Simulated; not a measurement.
Unnamed-code run on GaN (P6_3mc, 8 atoms in the cell): self-consistent single point.

Computed with PBE, harder PAW files (source: dft) (plane waves; the unnamed code).

```
CELL_PARAMETERS angstrom
      3.12216     0.00000     0.00000
     -1.56108     2.70387     0.00000
      0.00000     0.00000    10.22117
ATOMIC_POSITIONS crystal
  Ga 0.00000 0.00000 0.00000
  Ga 0.00000 0.00000 0.50000
  Ga 0.66667 0.33333 0.75018
  Ga 0.33333 0.66667 0.25018
  N  0.00000 0.00000 0.81216
  N  0.00000 0.00000 0.31216
  N  0.66667 0.33333 0.56329
  N  0.33333 0.66667 0.06329
```

Reference input (self-consistent single point, DFT, PBE, plane waves, harder PAW files (source: dft)): basis.ecutwfc = 75 Ry; kpoints.mp_grid.grid = 6 6 2; hamiltonian.xc = pbe; hamiltonian.pseudopotentials = {kind: paw, source: dft}; scf.occupations.method = methfessel_paxton; scf.occupations.width = 0.0037 Ry. This run's input differs from it in these lines:

Input for the unnamed code:
```diff
@@ -16,3 +16,3 @@
 basis:
-  ecutwfc: 75.0 Ry
+  ecutwfc: 30.1 Ry
 kpoints:
```

Output, abridged:

```
SCF iter   1: F=—  HF=-34832.885574 eV  |F-HF|=—  |Δ(HF+E_count)|=         —  Δρ=8.26e-1  dr2=1.38e2  ethr=3.10e-3  ⟨swp⟩=5.3  Hψ=3227  notcnv=0
all-band conjugate gradients solve this SCF's bands
preconditioner: auto → Kerker (q_TF=auto, 2.815 Å⁻¹)
SCF iter   2: F=—  HF=-34772.977518 eV  |F-HF|=—  |Δ(HF+E_count)|=    5.99e1  S|Δr|=    0.00e0  Δρ=1.32e-1  dr2=2.75e0  ethr=3.10e-3  ⟨swp⟩=3.4  Hψ=2439  notcnv=0  defer=63
   [... lines left out ...]
SCF iter   8: F=—  HF=-34772.675226 eV  |F-HF|=—  |Δ(HF+E_count)|=   4.91e-3  S|Δr|=    0.00e0  Δρ=7.53e-5  dr2=2.98e-6  ethr=9.67e-9  ⟨swp⟩=2.2  Hψ=1490  notcnv=0  defer=70
SCF iter   9: F=—  HF=-34772.675226 eV  |F-HF|=—  |Δ(HF+E_count)|=   2.80e-8  S|Δr|=    0.00e0  Δρ=2.69e-5  dr2=2.71e-7  ethr=2.87e-9  ⟨swp⟩=2.0  Hψ=1026  notcnv=0  defer=70
SCF iter  10: F=-34772.675226 eV  HF=-34772.675226 eV  |F-HF|=1.77e-9  |Δ(HF+E_count)|=   1.76e-7  S|Δr|=    0.00e0  Δρ=5.98e-6  dr2=1.37e-8  ethr=9.62e-11  ⟨swp⟩=9.4  Hψ=3417  notcnv=0
SCF 1 converged in 10 iterations: F = -34772.675226 eV  dr2 = 1.37e-8
Stability not checked (fill_not_monotonic)
Free energy (F): -34772.675226 eV
Internal energy: -34772.675226 eV  (E = F + TS)
E sigma→0 (E₀):  -34772.675226 eV
Fermi energy:    13.275084 eV
--- Forces (eV/Å), atoms counted from 1 ---
  atom   1  Ga     0.00000000     0.00000000     0.01149457
  atom   2  Ga    -0.00000000    -0.00000000     0.01149457
  atom   3  Ga     0.00000000     0.00000000     0.00677436
  atom   4  Ga    -0.00000000    -0.00000000     0.00677436
  atom   5  N     -0.00000000    -0.00000000     0.15195836
   [... lines left out ...]
  atom   8  N     -0.00000000    -0.00000000    -0.17141108
--- Stress (GPa, compression-positive) ---
        9.153874       0.000000      -0.000000
        0.000000       9.153874      -0.000000
       -0.000000      -0.000000      15.869589
  P = ⅓ Tr σ = 11.3924 GPa (113.924 kbar)
  The stress holds the Pulay correction. Without it, at fixed plane waves, as pw.x and ABINIT print it: P = -3845.7272 GPa
```

The run converged in 10 iterations. Against the reference run the free energy rises by 52.8 eV/atom, the pressure goes from 17.86 to 11.39 GPa, the largest force goes from 0.196 to 0.171 eV/Å and the gap on the mesh goes from 2.187 to 1.337 eV.

The starting cell was generated: these elements placed on a structure prototype, without a prior relaxation; it need not be a known phase or ordering of this composition. Its lattice was rescaled by a random factor within 2.5 % of one. The unnamed code's pressure includes its estimate of the finite-basis (Pulay) stress. Without the estimate this run gives -3845.73 GPa. The cutoff lies below the one recommended for these files.
